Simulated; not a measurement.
## Optical spectrum of SiO2 (P2_1) with electron-hole interaction

Aim: the lowest excitons of SiO2 (P2_1), their binding, and the absorption edge.

Program: an electronic-structure code. Level of theory: G0W0 and the Bethe-Salpeter equation on LDA, plane waves, PAW. Results are calculated unless marked as measured.

**1. The starting structure**

The structure is monoclinic, space group P2_1 (No. 4). Conventional cell: a = 4.931 Å, b = 8.180 Å, c = 5.005 Å, α = 90.00°, β = 118.37°, γ = 90.00°. Nearest to Si lie 4 O at 1.60 to 1.61 Å. Nearest to Si lie 4 O at 1.60 to 1.62 Å. Nearest to O lie 2 Si at 1.61 to 1.62 Å. Nearest to O lie 2 Si at 1.60 Å. O has 2 Si at 1.61 Å nearest. Nearest to O lie 2 Si at 1.61 Å. Farther neighbours and most contacts between anions are not listed.

The cell and positions are those that the Materials Project relaxed with its own functionals (PBE, PBE+U or r2SCAN), kept fixed.

**2. G0W0 for the gap opening**

G0W0 replaces the xc potential by the self-energy, built once from these orbitals. Only a window of levels is corrected, while the sums run over the empty bands that the input names. This step takes PAW set soft_1 files.

This step: G0W0 on LDA, plane waves, PAW; PAW set soft_1.

input.yaml reads:

```yaml
crystal:
  lattice:
    - [4.9307837218, 0.0, 0.0]
    - [0.0, 8.17971366, 0.0]
    - [-2.3780493166, 0.0, 4.4040313598]
  atoms:
    - { symbol: Si, position: [0.58146214, 0.9377826, 0.34949101] }
    - { symbol: Si, position: [0.74575334, 0.56365971, 0.3062191] }
    - { symbol: Si, position: [0.41853786, 0.4377826, 0.65050899] }
    - { symbol: Si, position: [0.25424666, 0.06365971, 0.6937809] }
    - { symbol: O, position: [0.45117988, 0.94626616, 0.59021594] }
    - { symbol: O, position: [0.65077594, 0.75068899, 0.3094447] }
    - { symbol: O, position: [0.10910545, 0.54541515, 0.53409971] }
    - { symbol: O, position: [0.67750332, 0.51128639, 0.96943849] }
    - { symbol: O, position: [0.54882012, 0.44626616, 0.40978406] }
    - { symbol: O, position: [0.34922406, 0.25068899, 0.6905553] }
    - { symbol: O, position: [0.89089455, 0.04541515, 0.46590029] }
    - { symbol: O, position: [0.32249668, 0.01128639, 0.03056151] }
kpoints:
  mp_grid: { grid: [4, 2, 4] }
hamiltonian:
  xc: lda
  pseudopotentials: { kind: paw, paw: { folder: soft_1 }, xc_functional: pbe }
scf:
  occupations: { method: fixed }
gw:
  n_empty_bands: 974
  ecut_chi: 180.0
  qp_bands: [v4, c4]
  qp_kpoints: band_edges
  screening: { model: contour_deformation }
```

Launch:

```sh
dft run input.yaml --threads 3 --pin off --max-ram 92160MiB --backend cuda --events-out ev --progress --plain --runs-dir out --devices 1 --max-vram 13GiB
```

Numbers of over 12 decimals in the logs are rounded to 6 here.

The program printed:

```text
GPUs: using 1 of 1 available (devices: 1).
Engine: dft, x86_64-unknown-linux-gnu
Pseudopotentials: kind: paw
Pseudopotential: Si, paw, valence charge 4, recommended cutoff 420 eV (normal), soft_1/Si.paw
Pseudopotential: O, paw, valence charge 6, recommended cutoff 420 eV (normal), soft_1/O.paw
Functional definition: SPW92
  exchange = slater_x
  correlation = pw_c
device memory: the entry about to start is reckoned to put 2.2 GiB on a device that reports 54.4 GiB free (of which the cap on the GPU budget leaves the run 13.0 GiB)
GPU FFT provider: cuFFT
GPU libraries: cuBLAS 13.8.2, cuFFT 12.4.0, cuSOLVER 12.3.4
Crystal: 12 atoms, lattice volume = 177.625 Å³
Basis set: ecut = 420 eV, 3479 PW (Γ)
Bands: 44, of which v1, the nominal top of the filled ones, is band 32 counted from 1 (31 counted from 0)
Symmetry: 2 space group operations
Space group: P21 (ITA 4), of the structure as read, at distance tolerance 5.6e-5 Å
k-points: 20 of 32
Non-local potential: Si, projectors of the file, l = 0: 2, l = 1: 2, l = 2: 1
Non-local potential: O, projectors of the file, l = 0: 2, l = 1: 2, l = 2: 1
PAW form: soft (Blöchl's): semilocal exchange-correlation on the pseudo side does not see the compensation charge
PAW frozen core: Si, regenerated for the run's functional, and the local potential with it (the file was generated under x = pbe(κ = 0.804, μ = 0.219515), c = pbe(β = 0.066725))
PAW frozen core: O, regenerated for the run's functional, and the local potential with it (the file was generated under x = pbe(κ = 0.804, μ = 0.219515), c = pbe(β = 0.066725))
PAW one-centre angular grid: Si, 110 points (default); XC on 64 Gauss nodes
[...]
k-point 1: bands = [... 28 lower, -0.0101, 0.2522, 0.3971, 0.7220, 7.0127, 9.1060, 9.2929, 9.6868, ... 8 higher]
  k-point 2: bands = [... 28 lower, -0.1134, -0.0206, 0.1695, 0.7211, 8.5412, 8.8338, 9.5710, 9.7201, ... 8 higher]
  k-point 19: bands = [... 28 lower, 0.0847, 0.0847, 0.3837, 0.3837, 8.9359, 8.9359, 9.4016, 9.4016, ... 8 higher]
--- G₀W₀: contour deformation, 6 samples at zero and on the imaginary axis and 2 off it, 32 q-points, 974 empty bands' worth ---
  eigenvalues of the whole cell's RPA ε∞ on this k-mesh (on a slab, of 1 + 4πα/V) = 2.1752, 2.1771, 2.1823; static W/v taken at q = 0 is 0.459038
  gw.qp_kpoints: band_edges: 20 of 20 stored k-points solved, in 1 pass; an edge of the gap read off the rows below is read off those points alone
    ik  band        ε_KS         Σx   Σc(E_QP)       V_xc       Z   E_QP_lin       E_QP  E_QP is
     0    29      0.1400   -26.4978     3.9943   -20.6027  0.8008    -1.7934    -1.7607  root
     0    30      0.3668   -26.2670     3.9319   -20.4565  0.8020    -1.5431    -1.5117  root
     0    31      0.5836   -26.6684     3.9305   -20.8885  0.8022    -1.2953    -1.2657  root
     0    32      0.7231   -26.7515     3.9294   -20.9938  0.8021    -1.1339    -1.1052  root
     0    33      6.2336    -6.2498    -3.1721   -10.8157  0.8736     7.6374     7.6274  root
     0    34      8.5970    -8.1090    -3.7822   -13.7092  0.8559    10.4359    10.4150  root
     0    35      9.1437    -5.3933    -3.1673   -10.0347  0.8692    10.6310    10.6178  root
     0    36      9.5894    -6.0156    -3.9413   -11.8351  0.8603    11.4906    11.4676  root
[...]
19    33      8.9359    -7.1104    -3.5730   -12.3895  0.8603    10.6604    10.6420  root
    19    34      8.9359    -7.1104    -3.5730   -12.3895  0.8603    10.6604    10.6420  root
    19    35      9.4016    -6.8595    -3.4489   -11.9954  0.8601    11.1069    11.0886  root
    19    36      9.4016    -6.8595    -3.4489   -11.9954  0.8601    11.1069    11.0886  root
[key lines of the parts left out:]
SCF converged after 10 iterations
Free energy (F): -6890.758607 eV
Fermi energy:    0.723056 eV
```

It took 2.4 min on 1 × NVIDIA H100 80GB HBM3 (shared by 6 runs) with 3 threads of AMD EPYC 7R13 (Zen 3), shared host; peak memory 5.3 GiB.

Numbers from this step:

```
bands summed                                 : 1006
RPA ε∞ on this mesh (eigenvalues)            : 2.175, 2.177, 2.182
plane waves in the screening matrix          : 985
q-points in the mesh                         : 32
G0W0 gap on the mesh                         : 8.733 eV
k of the valence top                         : 0, 0, 0
k of the conduction bottom                   : 0, 0, 0
starting gap on the mesh                     : 5.511 eV
Z at the valence top                         : 0.8021
Z at the conduction bottom                   : 0.8736
least direct G0W0 gap on the computed points : 8.733 eV
```

The gap on the mesh goes from 5.51 eV to 8.73 eV, a correction of +3.22 eV. Between the two edge states, bare exchange in place of the xc potential would open the gap by 10.32 eV, and correlation takes back 7.10 eV.

The least gap on the mesh changes by +3.222 eV; this is taken as a rigid shift (scissors) of the empty bands in the next step.

**3. Excitons and spectrum**

Light makes an electron and a hole together. The Bethe-Salpeter equation adds their screened attraction and their exchange, in a window of bands around the gap. The screening is rebuilt for this mesh, statically, with 288 empty bands and 150 eV, which need not match the G0W0 run that gave the shift.

This step: Bethe-Salpeter equation with static RPA screening on LDA, plane waves, PAW; PAW set soft_1.

input.yaml, as its differences from that of step 2:

```diff
@@ -26,6 +26,14 @@
 gw:
-  n_empty_bands: 974
-  ecut_chi: 180.0
-  qp_bands: [v4, c4]
-  qp_kpoints: band_edges
-  screening: { model: contour_deformation }
+  n_empty_bands: 288
+  ecut_chi: 150
+  qp_bands: [v1, c1]
+  qp_kpoints: []
+  bse:
+    transition_bands: [v17, c8]
+    qp_source: scissors
+    spin: both
+    broadening: 0.15
+    e_max: 15
+    de: 0.1
+    n_excitons: 12
+    scissors: 3.222
```

The program printed:

```text
GPUs: using 1 of 1 available (devices: 1).
[...]
GPU FFT provider: cuFFT
GPU libraries: cuBLAS 13.8.2, cuFFT 12.4.0, cuSOLVER 12.3.4
Crystal: 12 atoms, lattice volume = 177.625 Å³
Basis set: ecut = 420 eV, 3479 PW (Γ)
Bands: 44, of which v1, the nominal top of the filled ones, is band 32 counted from 1 (31 counted from 0)
[... 1 set-up line left out ...]
[...]
k-points: 20 of 32
[...]
GPU buffer pool allocated for 77760 grid points (all kernels)
[...]
SCF iter   1: F=—  HF=-6897.408854 eV  |F-HF|=—  |Δ(HF+E_count)|=         —  Δρ=1.17e-1  dr2=2.20e1  ethr=3.10e-3  ⟨swp⟩=4.8  Hψ=3613  notcnv=0  defer=190
[...]
SCF iter  10: F=-6890.758607 eV  HF=-6890.758607 eV  |F-HF|=2.78e-9  |Δ(HF+E_count)|=   1.02e-8  Δρ=2.40e-6  dr2=8.02e-9  ethr=1.56e-10  ⟨swp⟩=3.0  Hψ=2021  notcnv=0
SCF 1 converged in 10 iterations: F = -6890.758607 eV  dr2 = 8.02e-9
[...]
NSCF: frozen V_eff on 20 k-points, pencils in batches of 32, up to order 176
[...]
NSCF: frozen V_eff on 20 k-points
G₀W₀ screening: q 1/20
[... further progress lines ...]
BSE kernel: spin channel 1/2
BSE solve: spin channel 1/2
BSE kernel: spin channel 2/2
BSE solve: spin channel 2/2
[...]
SCF converged after 10 iterations
Free energy (F): -6890.758607 eV
[...]
Internal energy: -6890.758607 eV  (E = F + TS)
E sigma→0 (E₀):  -6890.758607 eV
Fermi energy:    0.723056 eV
[...]
--- Band table (eV; the first three rows and the last of 20) ---
  k-point 0: bands = [... 28 lower, 0.1400, 0.3668, 0.5836, 0.7231, 6.2336, 8.5970, 9.1437, 9.5894, ... 8 higher]
  k-point 1: bands = [... 28 lower, -0.0101, 0.2522, 0.3971, 0.7220, 7.0127, 9.1060, 9.2929, 9.6868, ... 8 higher]
  k-point 2: bands = [... 28 lower, -0.1134, -0.0206, 0.1695, 0.7211, 8.5412, 8.8338, 9.5710, 9.7201, ... 8 higher]
  k-point 19: bands = [... 28 lower, 0.0847, 0.0847, 0.3837, 0.3837, 8.9359, 8.9359, 9.4016, 9.4016, ... 8 higher]
--- G₀W₀: static screening alone, 32 q-points, 288 empty bands' worth ---
[...]
no quasiparticle row is asked (gw.qp_kpoints: []): no self-energy is formed
--- BSE, the full Hamiltonian: transition bands 16..40 (1-based), QP source scissors Δ = 3.2220 eV, η = 0.1500 eV ---
  direct gap over the transition bands E_g = 8.7326 eV
  independent-particle ε₂ (isotropic): the first peak in photon energy that reaches 0.5 of the largest value on the photon grid stands at 13.1000 eV
  singlet: D = 4480 transitions (at most N_k N_v N_c = 32·18·8), matrices of 160.56 MB by symmetry, their asymmetry as assembled 1.09e-17
    solver: dense (4480 poles)
    ε₂ (isotropic): the first peak in photon energy that reaches 0.5 of the largest value on the photon grid stands at 9.2000 eV
    lowest excitons Ω (binding E_g − Ω): Ω1 = 7.5039 eV (1.2286 eV) Ω2 = 7.6284 eV (1.1042 eV) Ω3 = 7.7982 eV (0.9344 eV)
  triplet (exchange-off; dark — its exciton energies are the physical product): D = 4480 transitions (at most N_k N_v N_c = 32·18·8), matrices of 160.56 MB by symmetry, their asymmetry as assembled 1.09e-17
    solver: dense (4480 poles)
[...]
```

The job ended after 49 s (1 × NVIDIA H100 80GB HBM3 (shared by 6 runs) with 3 threads; peak memory 2.3 GiB; 96 s of CPU time).

bse_excitons.tsv:

```text
# bse excitons: channel = singlet, n_excitons = 12 (ranked ascending in energy_ev)
# transition_bands = [16, 40] (1-based inclusive; [v17, c8]), kernel dimension D = 4480 (at most N_k N_v N_c = 32 x 18 x 8), memory of the matrices that symmetry leaves = 160563232 bytes
# qp_source = scissors, shift_ev = 3.222000
# broadening_ev = 0.150000
# hamiltonian = full (excitation and de-excitation coupled)
# exchange_cutoff = 756.000 eV
# solver = dense
# direct_gap_ev = 8.732561
# matrix_asymmetry = 1.091518e-17
# rank	energy_ev	weight_ang2	binding_ev
1	7.503916	7.417262e-4	1.228645
2	7.628382	5.968879e-3	1.104180
3	7.798159	9.994532e-5	0.934402
4	7.997474	5.584062e-3	0.735087
5	8.106873	2.170832e-2	0.625688
6	8.309338	6.968336e-4	0.423224
7	8.430087	8.153119e-4	0.302474
8	8.493422	8.062795e-3	0.239139
9	8.522581	6.532277e-4	0.209981
10	8.566608	4.825182e-5	0.165953
11	8.641495	3.168727e-3	0.091066
12	8.670937	3.595538e-3	0.061625
```

Numbers from this step:

```
RPA ε∞ on this mesh (eigenvalues)                : 2.176, 2.178, 2.183
lowest singlet exciton                           : 7.504 eV
binding of the lowest state below the direct gap : 1.229 eV
direct gap of the transition levels              : 8.733 eV
transitions in the window                        : 4480
lowest triplet exciton                           : 7.362 eV
triplet binding                                  : 1.370 eV
```

The binding is 1.2 times the screened Coulomb term of one mesh cell (1.05 eV), so it is not shown settled.

The lowest singlet stands at 7.504 eV, 1.229 eV under the least direct gap on its mesh.

The ε₂ has structure finer than the step of the table below, so its rows give means over 0.5 eV, whole bins alone (the curve runs from 0 to 15 eV). Peaks (eV: height): BSE xx 9.20: 5.36, 10.00: 3.37; BSE yy 9.20: 5.43, 10.00: 2.79; BSE zz 9.20: 4.19, 10.00: 3.24, 12.40: 1.55; no interaction, no local fields xx 12.80: 2.74; no interaction, no local fields yy 13.10: 3.01.

Lorentzian half-width 0.15 eV; transition window only. Limits: finite bands, cutoff and mesh; coarse k mesh; exciton not shown settled in the k mesh. ε₂ against photon energy; means over each step:

```csv
photon energy (eV),BSE xx,BSE yy,BSE zz,"no interaction, no local fields xx","no interaction, no local fields yy","no interaction, no local fields zz"
0.5,7.5e-4,7.7e-4,8.0e-4,3.7e-4,3.8e-4,3.9e-4
1.0,0.00152,0.00157,0.00162,7.5e-4,7.7e-4,7.9e-4
1.5,0.00234,0.00242,0.00249,0.00114,0.00118,0.00120
2.0,0.00323,0.00335,0.00344,0.00156,0.00161,0.00163
2.5,0.00424,0.00440,0.00451,0.00200,0.00206,0.00209
3.0,0.00541,0.00561,0.00574,0.00249,0.00257,0.00260
3.5,0.00680,0.00705,0.00721,0.00303,0.00313,0.00316
4.0,0.00851,0.00882,0.00900,0.00364,0.00376,0.00380
4.5,0.0107,0.0111,0.0113,0.00435,0.00449,0.00452
5.0,0.0135,0.0140,0.0142,0.00517,0.00534,0.00537
5.5,0.0174,0.0180,0.0182,0.00616,0.00636,0.00638
6.0,0.0229,0.0238,0.0240,0.00736,0.00760,0.00761
6.5,0.0314,0.0326,0.0327,0.00885,0.00915,0.00913
7.0,0.0457,0.0474,0.0475,0.0108,0.0111,0.0111
7.5,0.0732,0.0764,0.0790,0.0133,0.0138,0.0136
8.0,0.140,0.157,0.145,0.0168,0.0174,0.0172
8.5,0.435,0.426,0.432,0.0220,0.0227,0.0226
9.0,2.81,2.91,2.77,0.0309,0.0314,0.0317
9.5,2.42,2.37,2.14,0.0516,0.0503,0.0519
10.0,2.70,2.57,2.67,0.102,0.0972,0.123
10.5,1.44,2.20,2.16,0.324,0.300,0.297
11.0,1.06,1.25,1.35,0.407,0.565,0.432
11.5,0.804,0.978,1.06,0.932,0.968,0.870
12.0,0.846,0.861,1.13,1.87,1.65,1.63
12.5,1.01,0.952,1.37,2.45,2.56,1.96
13.0,0.910,0.702,0.928,2.55,2.97,2.70
13.5,0.652,0.452,0.589,2.15,2.47,2.56
14.0,0.416,0.358,0.413,1.72,1.74,1.98
14.5,0.263,0.258,0.295,1.19,1.19,1.86
```

Lorentzian half-width 0.15 eV; transition window only. Table of ε₁ by photon energy:

```csv
photon energy (eV),BSE xx,BSE yy,BSE zz,"no interaction, no local fields xx","no interaction, no local fields yy","no interaction, no local fields zz"
0.0,1.53,1.54,1.57,1.43,1.43,1.46
0.5,1.53,1.54,1.57,1.43,1.43,1.46
1.0,1.53,1.54,1.58,1.43,1.43,1.46
1.5,1.54,1.55,1.59,1.43,1.44,1.47
2.0,1.55,1.56,1.60,1.44,1.44,1.47
2.5,1.56,1.57,1.61,1.44,1.45,1.48
3.0,1.57,1.59,1.63,1.45,1.46,1.48
3.5,1.59,1.61,1.65,1.46,1.47,1.49
4.0,1.62,1.63,1.67,1.47,1.48,1.51
4.5,1.65,1.67,1.71,1.48,1.49,1.52
5.0,1.69,1.71,1.75,1.50,1.51,1.54
5.5,1.74,1.76,1.80,1.52,1.53,1.56
6.0,1.81,1.83,1.87,1.54,1.55,1.58
6.5,1.90,1.92,1.96,1.57,1.58,1.61
7.0,2.02,2.05,2.09,1.60,1.61,1.64
7.5,2.21,2.24,2.29,1.64,1.65,1.68
8.0,2.52,2.57,2.60,1.69,1.70,1.73
8.5,3.20,3.23,3.28,1.75,1.77,1.80
9.0,4.58,4.74,4.30,1.84,1.86,1.88
9.5,0.780,0.808,1.04,1.95,1.98,2.00
10.0,0.334,1.19,1.00,2.13,2.17,2.17
10.5,0.320,-0.0361,0.475,2.34,2.38,2.33
11.0,0.0944,0.0232,0.231,2.57,2.71,2.59
11.5,0.516,0.231,0.420,2.68,2.46,2.60
12.0,0.696,0.373,0.752,2.79,2.99,2.57
12.5,0.617,0.283,0.160,2.03,2.51,2.37
13.0,0.231,0.0905,0.00655,1.00,1.25,2.08
13.5,0.229,0.199,0.0911,0.528,0.133,0.523
14.0,0.219,0.301,0.198,0.0537,-0.291,0.427
14.5,0.372,0.298,0.282,0.0723,-0.0370,0.142
15.0,0.514,0.403,0.477,0.0633,-0.0166,-0.163
```

**4. What came out**

```yaml
direct_gap_of_the_transition_levels: 8.733 eV
lowest_singlet_exciton: 7.504 eV (not shown settled in the k mesh)
binding_of_the_lowest_state_below_the_direct_gap: 1.229 eV (not shown settled in the k mesh)
lowest_triplet_exciton: 7.362 eV (not shown settled in the k mesh)
bse_settings: 4×2×4 mesh, bands v17 to c8, scissors 3.222 eV, screening to 150 eV, broadening 0.15 eV
known_limits: not at the basis limit; coarse k mesh
```

**Reading.** The lowest singlet lies at 7.504 eV, 1.229 eV below the direct gap of 8.733 eV; all 12 listed states are dark or nearly so. The lowest triplet lies 142 meV below the lowest singlet, which need not be its partner. Averaged over the axes and within the window, the tallest peak of ε₂ lies at 13.1 eV without the electron-hole interaction and at 9.2 eV with it (not always the same feature), and its height goes from 2.8 to 5.0; the share of the area under ε₂ that lies below the direct gap goes from 1 % (broadening alone) to 5 %. One cell of this mesh carries a screened Coulomb term of about 1.05 eV (Madelung constant of a cube times e² over ε∞ and the supercell's size, a rough estimate for this lattice), and the binding is 1.2 times that, so this mesh alone does not show it settled. A rigid shift treats all transitions alike. In the G0W0 table the openings from the upper filled bands to the empty bands at the same k run from +3.22 to +4.03 eV (median +3.57), where the shift is +3.22 eV, so peaks stand off by such differences. Screening is static and electronic alone, with no phonons, and the spectrum holds only transitions inside the band window. The 4×2×4 mesh is coarse for this cell (its supercell is 16 Å along the shortest edge). The RPA ε∞ on it, from the LDA start, is 2.18; such meshes misread the long-range screening, most where the gap is narrow.

[Paths, hosts, dates, memory and timing lines, banners, echoed tables and standing remarks are left out of the program output.]

[Logs are printed without paths, hosts, clocks, repeated set-up lines and the standing remarks that a program may print on its own settings, such as how far it seeks lower states.]

[Runs of the session that timed out or met a known fault of the program may be left out.]

[Cells called generated may have been cut or substituted from an entry of the Crystallography Open Database or the Materials Project.]

[Hosts, paths, dates, database ids (printed as entryN), source tags and the programs' standing remarks are cut or masked in the printed files.]
